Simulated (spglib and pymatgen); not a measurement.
SmCuPb: one structure

A powder of SmCuPb is hexagonal.

Simulated powder pattern, Fe Kα, λ = 1.93735 Å (kinematic, ideal powder, no thermal factors, no anomalous dispersion; the 18 strongest lines at most, above 1 %, up to 2θ = 90°):

| 2θ (°) | I/Imax (%) |
|---|---|
| 29.76 | 4.3 |
| 31.77 | 46 |
| 41.30 | 100 |
| 49.50 | 75 |
| 54.10 | 25 |
| 58.83 | 4.3 |
| 60.02 | 8.6 |
| 61.81 | 7.3 |
| 66.38 | 26 |
| 69.17 | 1.5 |
| 76.36 | 9.9 |
| 81.42 | 8.1 |
| 83.00 | 21 |
| 86.63 | 11 |
| 87.12 | 27 |

**Question.** Assign Miller indices and find the cell.

**Answer.** Centring P, a = 4.628 Å, b = 4.628 Å, c = 7.544 Å, α = 90.00°, β = 90.00°, γ = 120.00°. Lines: 29.76° (0002), 31.77° (1 0 -1 1), 41.30° (1 0 -1 2), 49.50° (1 1 -2 0), 54.10° (1 0 -1 3), 58.83° (1 1 -2 2), 60.02° (2 0 -2 1), 61.81° (0004), 66.38° (2 0 -2 2), 69.17° (1 0 -1 4), 76.36° (2 0 -2 3), 81.42° (2 1 -3 1), 83.00° (1 1 -2 4), 86.63° (1 0 -1 5), 87.12° (2 1 -3 2). The structure behind the pattern has space group P6₃mc (No. 186); the lines alone need not fix it.

Coordinates from mp-20637 of the Materials Project (computed, not measured). (spglib and pymatgen; tolerance 0.01 Å.)
